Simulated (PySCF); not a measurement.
Precursor series Nb OH-NH2. Isolated molecules, 0 K electronic values unless said otherwise. One relaxed conformer stands for each flexible species; it need not be the lowest.

The numbers are results of B3LYP-D3(BJ)/def2-TZVP // PBE-D3(BJ)/def2-SVP run with PySCF 2.14.0, not measurements. B3LYP has the VWN-RPA correlation part, as in Gaussian. 

```csv
species,HOMO–LUMO gap (eV),charge on the central atom (Mulliken) (e),mean distance from the central atom to its bonded neighbours (Å),HOMO (eV)
0 of 5 OH replaced by NH2 ([Nb(OH)5]),6.35,1.91,1.929,-8.34
1 of 5 OH replaced by NH2 ([Nb(OH)4(NH2)]),5.37,[?],1.944,[?]
2 of 5 OH replaced by NH2 ([Nb(OH)3(NH2)2]),5.00,1.90,1.957,[?]
3 of 5 OH replaced by NH2,[?],1.98,1.972,[?]
4 of 5 OH replaced by NH2 ([Nb(OH)(NH2)4]),5.49,[?],1.998,-6.62
5 of 5 OH replaced by NH2 ([Nb(NH2)5]),5.03,1.85,2.020,-6.20
```

Problem. What belongs in the gaps?

Solution. 
- 1 of 5 OH replaced by NH2 ([Nb(OH)4(NH2)]), charge on the central atom (Mulliken) (e): 1.87
- 1 of 5 OH replaced by NH2 ([Nb(OH)4(NH2)]), HOMO (eV): -7.18
- 2 of 5 OH replaced by NH2 ([Nb(OH)3(NH2)2]), HOMO (eV): -6.61
- 3 of 5 OH replaced by NH2, HOMO–LUMO gap (eV): 4.72
- 3 of 5 OH replaced by NH2, HOMO (eV): -6.12
- 4 of 5 OH replaced by NH2 ([Nb(OH)(NH2)4]), charge on the central atom (Mulliken) (e): 1.87
